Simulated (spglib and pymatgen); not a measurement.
# KTb(PO₃)₄: a form to analyse

```cif
data_K2O24P8Tb2
_chemical_formula_sum 'K2 Tb2 P8 O24'
_space_group_name_H-M_alt 'P21'
_space_group_IT_number 4
_space_group_name_Hall 'P 2yb'
_cell_length_a 7.35640
_cell_length_b 8.45039
_cell_length_c 7.97635
_cell_angle_alpha 90.000
_cell_angle_beta 91.505
_cell_angle_gamma 90.000
loop_
_atom_site_label
_atom_site_type_symbol
_atom_site_symmetry_multiplicity
_atom_site_Wyckoff_symbol
_atom_site_fract_x
_atom_site_fract_y
_atom_site_fract_z
_atom_site_occupancy
K1 K 2 a 0.26720 0.43830 0.71680 1
Tb1 Tb 2 a 0.23810 0.75030 0.24210 1
P1 P 2 a 0.00480 0.90210 0.61830 1
P2 P 2 a 0.61340 0.49880 0.39740 1
P3 P 2 a 0.43390 0.37610 0.09210 1
P4 P 2 a 0.09770 0.16890 0.09920 1
O1 O 2 a 0.60830 0.43930 0.57410 1
O2 O 2 a 0.01950 0.20010 0.92650 1
O3 O 2 a 0.47600 0.15290 0.64680 1
O4 O 2 a 0.53520 0.36080 0.27370 1
O5 O 2 a 0.17910 0.01160 0.66100 1
O6 O 2 a 0.03510 0.80620 0.46280 1
O7 O 2 a 0.09090 0.00600 0.17180 1
O8 O 2 a 0.30780 0.22130 0.10740 1
O9 O 2 a 0.99020 0.28820 0.22090 1
O10 O 2 a 0.16020 0.50660 0.38290 1
O11 O 2 a 0.32090 0.52280 0.07190 1
O12 O 2 a 0.43190 0.84630 0.04290 1
```

Question: Compute the powder pattern for Cu Kα1 radiation (λ = 1.54056 Å).

Answer: Simulated powder pattern, Cu Kα1, λ = 1.54056 Å (kinematic, ideal powder, no thermal factors, no anomalous dispersion; the 30 strongest lines at most, above 1 %, up to 2θ = 90°):

```tsv
2θ (°)	d (Å)	I/Imax (%)	hkl
15.27	5.799	100	(011)
15.96	5.547	74	(110)
16.17	5.478	50	(-1 0 1)
16.60	5.336	63	(101)
21.01	4.225	26	(020)
22.28	3.987	29	(002)
23.81	3.733	22	(021)
24.67	3.606	15	(012)
25.67	3.467	18	(102)
26.62	3.346	95	(-1 2 1)
26.89	3.313	74	(121)
27.26	3.268	52	(-1 1 2)
27.79	3.207	32	(112)
28.47	3.133	75	(-2 1 1)
28.98	3.079	65	(211)
30.81	2.900	20	(022)
33.56	2.668	28	(202)
33.72	2.656	16	(031)
34.06	2.630	29	(130)
35.37	2.535	31	(013)
38.20	2.354	24	(310)
39.16	2.298	15	(-2 2 2)
41.26	2.186	34	(132)
41.69	2.165	20	(-1 2 3)
42.78	2.112	23	(-2 1 3)
43.84	2.063	16	(213)
43.90	2.061	16	(-3 2 1)
44.42	2.038	20	(321)
46.01	1.971	16	(-1 4 1)
49.73	1.832	19	(240)
```

Structure: Materials Project mp-16773, relaxed with DFT. (spglib and pymatgen; tolerance 0.01 Å.)
